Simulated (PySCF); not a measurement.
Isomers of C2H5B. Gas-phase values, no solvent. One relaxed conformer stands for each flexible species; it need not be the lowest. Strings in code marks are SMILES.

The HOMO–LUMO gap from two functionals at the same geometries (PBE0-D4/def2-TZVP), both in PySCF: PBE-D3(BJ)/def2-TZVP and PBE0-D4/def2-TZVP. 

```csv
species,PBE-D3(BJ)/def2-TZVP (eV),PBE0-D4/def2-TZVP (eV)
`B1CC1`,3.80,6.12
`B(/[H])=C\C`,2.85,4.93
`BC=C`,4.39,6.42
`C=BC`,3.40,5.51
```

Over these rows, drawn at random from the members with no instability flagged (it was tested for open shells, ions and some series alone), PBE minus PBE0-D4: mean -2.14 eV, from -2.32 eV to -2.03 eV.
